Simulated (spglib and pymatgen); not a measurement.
Here is the system:

```
Ba2ErNbO6
1.0
    0.00000     4.26051     4.26051
    4.26051     0.00000     4.26051
    4.26051     4.26051     0.00000
Ba Er Nb O
2 1 1 6
Direct
  0.25000   0.25000   0.25000
  0.75000   0.75000   0.75000
  0.00000   0.00000   0.00000
  0.50000   0.50000   0.50000
  0.73804   0.73804   0.26196
  0.26196   0.26196   0.73804
  0.26196   0.73804   0.73804
  0.73804   0.26196   0.26196
  0.73804   0.26196   0.73804
  0.26196   0.73804   0.26196
```

Problem. Determine the space group and list the independent atoms.

Solution. Cubic, point group m-3m, Pearson symbol cF40; the primitive cell holds 10 atoms. Sites, in one of the equivalent choices of origin:

Space group Fm-3m (No. 225); a = 8.521 Å, b = 8.521 Å, c = 8.521 Å, α = 90.00°, β = 90.00°, γ = 90.00°

```csv
atom,site,symmetry,x,y,z
Ba,8c,-43m,0.2500,0.2500,0.2500
Er,4a,m-3m,0.0000,0.0000,0.0000
Nb,4b,m-3m,0.5000,0.5000,0.5000
O,24e,4m.m,0.0000,0.0000,0.2620
```

Coordinates from mp-6653 of the Materials Project (computed, not measured). Analysis: spglib and pymatgen, 0.01 Å.
